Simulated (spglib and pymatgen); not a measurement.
Simulated powder pattern, Cu Kα1, λ = 1.54056 Å (kinematic, ideal powder, no thermal factors, no anomalous dispersion; the 14 strongest lines at most, above 1 %, up to 2θ = 90°):

```
2θ (°)  I/Imax (%)
------  ----------
14.24           25
20.94           24
23.67           44
26.22           34
30.93          100
31.37           57
32.47           32
32.57           75
33.92           45
40.66           36
42.28           37
42.48           37
43.92           31
45.77           46
```

**Question.** Which structure gives this pattern?
(A) TbAl7Au3, R-3c, hexagonal axes (No. 167), a = b = 8.1087 Å, c = 21.1563 Å, α = β = 90.00°, γ = 120.00°
(B) Eu2(AlAu2)3, R-3c, hexagonal axes (No. 167), a = b = 8.4850 Å, c = 22.0594 Å, α = β = 90.00°, γ = 120.00°
(C) SrAl2Au3, Pnma (No. 62), a = 13.3323 Å, b = 5.4938 Å, c = 7.0227 Å, α = β = γ = 90.00°
(D) LuAl7Au3, R-3c, hexagonal axes (No. 167), a = b = 8.0083 Å, c = 20.8787 Å, α = β = 90.00°, γ = 120.00°

**Answer.** C, SrAl2Au3, Pnma (No. 62), a = 13.3323 Å, b = 5.4938 Å, c = 7.0227 Å, α = β = γ = 90.00°

Other candidates: Eu2(AlAu2)3, DFT-relaxed, Materials Project mp-1190659; TbAl7Au3, DFT-relaxed, Materials Project mp-11033; LuAl7Au3, DFT-relaxed, Materials Project mp-16620.

Coordinates from mp-1190136 of the Materials Project (computed, not measured). Analysis: spglib and pymatgen, 0.01 Å.
